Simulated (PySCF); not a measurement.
Gas-phase reaction: 2 F₂O → 2 F₂ + O₂

Energies from PySCF, thermal terms from the rigid-rotor harmonic-oscillator model, ideal gas at 1 bar. Table values come from the NASA 1993 polynomials. † marks an energy on the PBE0/def2-TZVP geometry and frequencies; other levels use their own. MP2 and CCSD(T) freeze the core. 6-31G* has spherical d functions here. Open shells (unrestricted): O₂ (multiplicity 3); the rest are closed-shell singlets. B3LYP is the form with VWN-RPA correlation. MP2 isn't extrapolated to the basis-set limit; its ΔH°(298 K) is -112.1 kJ in def2-SVP and -65.6 kJ in def2-TZVPP. CCSD(T) isn't extrapolated to the basis-set limit; its ΔH°(298 K) is -99.9 kJ in def2-SVP and -59.5 kJ in def2-TZVPP. The harmonic model lacks anharmonicity and excited electronic states, which grow with temperature; levels with a mode under 35 cm⁻¹ are left out. The table's entry may be an old estimate for F₂O (not checked at source).

| level | ΔH°(298 K), kJ | minus table | ΔG°(1000 K), kJ |
|---|---|---|---|
| table | -49.0 | - | -164.9 |
| B3LYP/6-31G* | -45.9 | 3.1 | -161.6 |
| B3LYP/def2-TZVP† | -49.7 | -0.7 | -166.9 |
| CCSD(T)/def2-TZVPP† | -59.5 | -10.5 | -176.6 |
| MP2/def2-SVP† | -112.1 | -63.1 | -229.3 |
| MP2/def2-TZVPP† | -65.6 | -16.6 | -182.7 |
| PBE/def2-SVP | -25.3 | 23.7 | -139.2 |
| PBE/def2-TZVP† | -15.3 | 33.7 | -132.5 |
| PBE0/def2-QZVP† | -46.3 | 2.7 | -163.5 |
| LDA/def2-TZVP† | 42.5 | 91.5 | -74.7 |
| ωB97X-V/def2-TZVP† | -45.8 | 3.2 | -163.0 |
